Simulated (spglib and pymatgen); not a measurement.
# VAgTeO5: a form to analyse

```cif
data_Ag4O20Te4V4
_chemical_formula_sum 'V4 Ag4 Te4 O20'
_space_group_name_H-M_alt 'P21/c'
_space_group_IT_number 14
_space_group_name_Hall '-P 2ybc'
_cell_length_a 5.94779
_cell_length_b 11.54342
_cell_length_c 6.90056
_cell_angle_alpha 90.000
_cell_angle_beta 102.694
_cell_angle_gamma 90.000
loop_
_atom_site_label
_atom_site_type_symbol
_atom_site_symmetry_multiplicity
_atom_site_Wyckoff_symbol
_atom_site_fract_x
_atom_site_fract_y
_atom_site_fract_z
_atom_site_occupancy
V1 V 4 e 0.32070 0.37930 0.08820 1
Ag1 Ag 4 e 0.19820 0.70850 0.19050 1
Te1 Te 4 e 0.24050 0.06050 0.09720 1
O1 O 4 e 0.12370 0.90790 0.01270 1
O2 O 4 e 0.53140 0.29730 0.03200 1
O3 O 4 e 0.13590 0.29240 0.17450 1
O4 O 4 e 0.43850 0.48380 0.27990 1
O5 O 4 e 0.16530 0.04760 0.35830 1
```

With the formal charges V +5, Ag +1, Te +4, O -2, give the electrostatic site potentials and the Ewald energy per formula unit.

Ewald energy -340.27 eV per VAgTeO5 (-32831 kJ/mol). Potentials: V (4e) -51.15 V, Ag (4e) -15.62 V, Te (4e) -38.83 V, O (4e at 0.124, 0.908, 0.013) 20.61 V, O (4e at 0.531, 0.297, 0.032) 25.54 V, O (4e at 0.136, 0.292, 0.175) 25.44 V, O (4e at 0.439, 0.484, 0.280) 28.29 V, O (4e at 0.165, 0.048, 0.358) 27.03 V (zero of potential: the cell average). This is the point-charge term alone, without repulsion, polarisation or covalency.

The structure is the DFT-relaxed one (GGA, GGA+U or r2SCAN) of Materials Project entry mp-645743. Worked out with spglib and pymatgen to 0.01 Å.
